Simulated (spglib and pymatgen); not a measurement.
```cif
data_Ce12Cl4S32Si8
_chemical_formula_sum 'Ce12 Si8 S32 Cl4'
_space_group_name_H-M_alt 'C2/c'
_space_group_IT_number 15
_space_group_name_Hall '-C 2yc'
_cell_length_a 15.75542
_cell_length_b 7.70940
_cell_length_c 11.04317
_cell_angle_alpha 90.000
_cell_angle_beta 97.206
_cell_angle_gamma 90.000
loop_
_space_group_symop_operation_xyz
  'x, y, z'
  '-x, -y, -z'
  '-x, y, -z+1/2'
  'x, -y, z+1/2'
  'x+1/2, y+1/2, z'
  '-x+1/2, -y+1/2, -z'
  '-x+1/2, y+1/2, -z+1/2'
  'x+1/2, -y+1/2, z+1/2'
loop_
_atom_site_label
_atom_site_type_symbol
_atom_site_symmetry_multiplicity
_atom_site_Wyckoff_symbol
_atom_site_fract_x
_atom_site_fract_y
_atom_site_fract_z
_atom_site_occupancy
Ce1 Ce 8 f 0.19500 0.12190 0.18600 1
Ce2 Ce 4 e 0.00000 0.62070 0.25000 1
Si1 Si 8 f 0.16010 0.53140 0.02990 1
S1 S 8 f 0.35400 0.25010 0.35770 1
S2 S 8 f 0.28450 0.42720 0.08530 1
S3 S 8 f 0.06570 0.34190 0.05130 1
S4 S 8 f 0.14780 0.41060 0.34030 1
Cl1 Cl 4 e 0.00000 0.00570 0.75000 1
```

Question: What layers does a cut along (100) meet, and what is the surface unit cell?

Answer: Surface mesh 7.709 Å × 11.043 Å, angle 90.0°, area 85.14 Å². The stacking repeats (up to a lateral shift) every 7.815 Å. Layers (atoms within 0.1 Å grouped), per mesh:

| layer | height (Å) | atoms | gap to next (Å) |
|---|---|---|---|
| 1 | 0.00 | S2 | 1.03 |
| 2 | 1.03 | Ce2 Cl2 | 1.03 |
| 3 | 2.05 | S2 | 1.27 |
| 4 | 3.32 | S4 | 0.21 |
| 5 | 3.53 | Si2 | 0.55 |
| 6 | 4.07 | Ce2 | 0.32 |
| 7 | 4.40 | S2 | 1.08 |
| 8 | 5.47 | S2 | 0.32 |
| 9 | 5.79 | Ce2 | 0.55 |
| 10 | 6.34 | Si2 | 0.21 |
| 11 | 6.55 | S4 | 1.27 |

The structure is the DFT-relaxed one (GGA, GGA+U or r2SCAN) of Materials Project entry mp-542133. Analysis: spglib and pymatgen, 0.01 Å.
